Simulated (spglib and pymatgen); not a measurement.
```
MnPSe3
1.0
    3.19978     1.84739     6.90550
   -3.19978     1.84739     6.90550
    0.00000    -3.69479     6.90550
Mn P Se
2 2 6
Cartesian
  0.00000   0.00000   3.47229
  0.00000   0.00000  17.24420
  0.00000   0.00000   9.24811
  0.00000   0.00000  11.46838
  2.11339  -0.01489  12.06038
 -2.11339   0.01489   8.65611
 -1.06959  -1.82281  12.06038
  1.06959   1.82281   8.65611
 -1.04380   1.83770  12.06038
  1.04380  -1.83770   8.65611
```

Task: Compute the reciprocal basis b1, b2, b3 (a_i·b_j = 2π δ_ij).

Result: rows in 1/Å:
```
 0.9818   0.5669   0.3033
-0.9818   0.5669   0.3033
 0.0000  -1.1337   0.3033
```

Zone volume 1.013 Å⁻³.

Task: How many irreducible k-points remain of a Γ-centred 8×8×8 mesh, with time reversal?

Result: 90 of 512.

Structure: Materials Project mp-8695, relaxed with DFT. (spglib and pymatgen; tolerance 0.01 Å.)
